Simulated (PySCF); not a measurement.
Gas-phase reaction: InCl₃.NH₃ + 2 N → InCl + 2 Cl + 3 NH

Computed with PySCF and rigid-rotor harmonic-oscillator thermochemistry at 1 bar. † marks an energy on the PBE0/def2-TZVP geometry and frequencies; other levels use their own. Open shells (unrestricted): N (multiplicity 4), Cl (multiplicity 2, electronic degeneracy 6), NH (multiplicity 3); the rest are closed-shell singlets. Spin-orbit splitting is ignored; it lowers the true energy and changes the entropy of Cl. In: scalar-relativistic def2 core potential, no spin-orbit coupling. Adducts (InCl₃.NH₃) have no counterpoise correction, and HF, PBE, BLYP, B3LYP and PBE0 lack dispersion. InCl₃.NH₃: computed as isolated molecules; such fragments, hydroxides, amides, oligomers or adducts are transient or little studied in the gas. The harmonic model lacks anharmonicity and excited electronic states, which grow with temperature; levels with a mode under 35 cm⁻¹ are left out. Soft modes under 120 cm⁻¹ make the harmonic entropy rough for InCl₃.NH₃.

ΔH° and ΔS° at 298 K: BLYP/def2-TZVP† 674 kJ, 413 J/K; PBE/def2-SVP 795 kJ, 413 J/K; r2SCAN/def2-TZVP† 821 kJ, 413 J/K; LDA/def2-TZVP† 960 kJ, 413 J/K; ωB97M-V/def2-TZVP† 835 kJ, 413 J/K.

Task: With the heat capacities included, give log10 K (1 bar) at 800, 1000, 1800, 2000, 2500 K from BLYP/def2-TZVP†, PBE/def2-SVP, r2SCAN/def2-TZVP†, LDA/def2-TZVP†, ωB97M-V/def2-TZVP†.

Result: 
| T (K) | BLYP/def2-TZVP† | PBE/def2-SVP | r2SCAN/def2-TZVP† | LDA/def2-TZVP† | ωB97M-V/def2-TZVP† |
|---|---|---|---|---|---|
| 800 | -22.5 | -30.4 | -32.1 | -41.2 | -33.0 |
| 1000 | -13.8 | -20.2 | -21.5 | -28.8 | -22.2 |
| 1800 | 1.4 | -2.1 | -2.8 | -6.9 | -3.2 |
| 2000 | 3.3 | 0.1 | -0.5 | -4.2 | -0.9 |
| 2500 | 6.6 | 4.0 | 3.5 | 0.6 | 3.2 |
